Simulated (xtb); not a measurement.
xtb input:

```bash
xtb mol.xyz --gfn 2 --sp --chrg -1 --uhf 0
```
mol.xyz:
```
5

C     -1.25217804     0.08561694    -0.04458645
Si     0.46157010     0.01567277     0.01527222
H     -1.72469201    -0.91091932    -0.03607898
H      1.50208563    -1.09640226     0.07795189
H      1.27369327     1.27420114     0.01183472
```

Q: What final total energy does it print?

A: -5.42671 Eh (GFN2-xTB).

It need not be the lowest isomer of its formula. Whether it binds its extra electron was not tested at this geometry.
